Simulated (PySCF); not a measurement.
Gas-phase reaction: 6 CH2Cl = CCl4 + 2 CH3Cl + C3H6 (propylene)

Method: PySCF energies (xtb for GFN2) plus ideal-gas RRHO corrections (1 bar). † marks an energy on the PBE0/def2-TZVP geometry and frequencies; other levels use their own. CCSD(T) freezes the core. Open shells (unrestricted): CH2Cl (multiplicity 2); the rest are closed-shell singlets. GFN2 has no spin-polarisation term. B3LYP is the form with VWN-RPA correlation. CH2Cl: computed as isolated molecules; such fragments, hydroxides, amides, oligomers or adducts are transient or little studied in the gas. CCSD(T) isn't extrapolated to the basis-set limit.

```tsv
level	ΔH°(298 K), kJ
B3LYP/def2-TZVP†	-830
CCSD(T)/def2-SVP†	-915
GFN2-xTB	(withheld)
HF/def2-TZVP†	-561
M06-2X/def2-TZVP†	-925
PBE/def2-SVP	(withheld)
PBE/def2-TZVP†	(withheld)
PBE0/def2-QZVP†	-847
ωB97X-V/def2-TZVP†	(withheld)
```

Task: Fill in the missing entries.

Result: 
- GFN2-xTB, ΔH°(298 K), kJ: -1171
- PBE/def2-SVP, ΔH°(298 K), kJ: -910
- PBE/def2-TZVP†, ΔH°(298 K), kJ: -869
- ωB97X-V/def2-TZVP†, ΔH°(298 K), kJ: -904
